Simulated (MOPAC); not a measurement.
MOPAC input (PM7):

```
PM7 PRECISE GNORM=0.05 LET XYZ CHARGE=-1 GEO-OK AUX(PRECISION=9) THREADS=1
H3BNa

B     0.01974300 1    0.02974700 1   -1.71195300 1
Na   -0.01462400 1   -0.02203400 1    1.26806900 1
H     1.21694800 1    0.03048900 1   -1.78254700 1
H    -0.57698100 1    1.06745600 1   -1.78521600 1
H    -0.57782100 1   -1.00430400 1   -1.82122500 1
```

From the output:

```
                                                       MOPAC v23.2.5 Linux

          FINAL HEAT OF FORMATION =        -26.28796 KCAL/MOL =    -109.98882 KJ/MOL

          COSMO AREA              =        104.41 SQUARE ANGSTROMS
          COSMO VOLUME            =         96.63 CUBIC ANGSTROMS

          GRADIENT NORM           =          0.00532          =       0.00238 PER ATOM
          IONIZATION POTENTIAL    =          2.611151 EV
          HOMO LUMO ENERGIES (EV) =         -2.611  8.996
          NO. OF FILLED LEVELS    =          4
          MOLECULAR WEIGHT        =         36.8235         POINT GROUP:  C3v

          MOLECULAR DIMENSIONS (Angstroms)

            Atom       Atom       Distance
            H     3   Na     2     2.50075
            H     5    H     4     2.01888
            H     3    H     4     1.54669

          SCF CALCULATIONS        =         18

   ATOM   CHEMICAL          X               Y               Z
  NUMBER   SYMBOL      (ANGSTROMS)     (ANGSTROMS)     (ANGSTROMS)

     1       B          0.01434785  *   0.02190386  *  -1.25393265  *
     2      Na         -0.00843819  *  -0.01314209  *   0.74626124  *
     3       H          1.18221817  *   0.02491416  *  -1.45252461  *
     4       H         -0.56556304  *   1.03525580  *  -1.45443777  *
     5       H         -0.56638335  *  -0.98331032  *  -1.48989650  *

                             CARTESIAN COORDINATES

   1    B        0.014347850     0.021903860    -1.253932648
   2   Na       -0.008438189    -0.013142089     0.746261244
   3    H        1.182218169     0.024914165    -1.452524605
   4    H       -0.565563043     1.035255803    -1.454437768
   5    H       -0.566383349    -0.983310317    -1.489896504

           Empirical Formula: H3 B Na  =     5 atoms

      MOLECULAR POINT GROUP   :   C3v

                  EIGENVALUES
  -7.82019  -4.95271  -4.95235  -2.61115   8.99591  10.82438  10.82442  12.52195
  12.92921  12.92922  17.89206

              NET ATOMIC CHARGES AND DIPOLE CONTRIBUTIONS

  ATOM NO.   TYPE          CHARGE      No. of ELECS.   s-Pop       p-Pop
    1          B          -1.621060        4.6211     0.52479     4.09627
    2         Na           0.644993        0.3550     0.03030     0.32471
    3          H          -0.007966        1.0080     1.00797
    4          H          -0.007985        1.0080     1.00798
    5          H          -0.007982        1.0080     1.00798
 DIPOLE           X         Y         Z       TOTAL
 POINT-CHG.    -0.138    -0.213    12.136    12.138
 HYBRID         0.013     0.020    -1.119     1.119
 SUM           -0.125    -0.193    11.017    11.019

          ATOMIC ORBITAL ELECTRON POPULATIONS

     Atom    s        px        py        pz
    1  B   0.52479   1.14982   1.14989   1.79656
    2 Na   0.03030   0.02065   0.02070   0.28335
    3  H   1.00797
    4  H   1.00798
    5  H   1.00798

 **********************
 *                    *
 * JOB ENDED NORMALLY *
 *                    *
 **********************

 == MOPAC DONE ==
```

The dipole moment of an ion depends on the origin.

The geometry given is a B3LYP-D3(BJ)/def2-TZVP minimum.
